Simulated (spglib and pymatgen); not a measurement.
SrAl2(SiO4)2: one structure

Input:

```cif
data_Al4O16Si4Sr2
_chemical_formula_sum 'Sr2 Al4 Si4 O16'
_space_group_name_H-M_alt 'P 1'
_space_group_IT_number 1
_cell_length_a 5.24009
_cell_length_b 5.24009
_cell_length_c 15.42903
_cell_angle_alpha 90.000
_cell_angle_beta 90.000
_cell_angle_gamma 120.000
loop_
_space_group_symop_operation_xyz
  'x, y, z'
loop_
_atom_site_label
_atom_site_type_symbol
_atom_site_fract_x
_atom_site_fract_y
_atom_site_fract_z
_atom_site_occupancy
Sr1 Sr 0.00000 0.00000 0.00000 1
Sr2 Sr 0.00000 0.00000 0.50000 1
Al1 Al 0.33333 0.66667 0.85422 1
Al2 Al 0.66667 0.33333 0.14578 1
Al3 Al 0.66667 0.33333 0.64578 1
Al4 Al 0.33333 0.66667 0.35422 1
Si1 Si 0.66667 0.33333 0.86064 1
Si2 Si 0.33333 0.66667 0.13936 1
Si3 Si 0.33333 0.66667 0.63936 1
Si4 Si 0.66667 0.33333 0.36064 1
O1 O 0.33333 0.66667 0.74312 1
O2 O 0.66667 0.33333 0.25688 1
O3 O 0.66667 0.33333 0.75688 1
O4 O 0.33333 0.66667 0.24312 1
O5 O 0.98845 0.58980 0.89897 1
O6 O 0.01155 0.41020 0.10103 1
O7 O 0.41020 0.39865 0.89897 1
O8 O 0.58980 0.60135 0.10103 1
O9 O 0.60135 0.01155 0.89897 1
O10 O 0.39865 0.98845 0.10103 1
O11 O 0.58980 0.98845 0.60103 1
O12 O 0.41020 0.01155 0.39897 1
O13 O 0.39865 0.41020 0.60103 1
O14 O 0.60135 0.58980 0.39897 1
O15 O 0.01155 0.60135 0.60103 1
O16 O 0.98845 0.39865 0.39897 1
```

### Question
Find the space group, the conventional cell and the occupied Wyckoff positions.

### Answer
Trigonal, point group -3m, Pearson symbol hP26; the primitive cell holds 26 atoms. Sites, in one of the equivalent choices of origin:

Space group P-3c1 (No. 165); a = 5.2401 Å, b = 5.2401 Å, c = 15.4290 Å, α = 90.00°, β = 90.00°, γ = 120.00°

```tsv
atom	site	symmetry	x	y	z
Sr	2b	-3..	0.0000	0.0000	0.0000
Al	4d	3..	0.6667	0.3333	0.1458
Si	4d	3..	0.3333	0.6667	0.1394
O	4d	3..	0.3333	0.6667	0.2431
O	12g	1	0.0115	0.4102	0.1010
```

Coordinates from mp-1218484 of the Materials Project (computed, not measured). (spglib and pymatgen; tolerance 0.01 Å.)
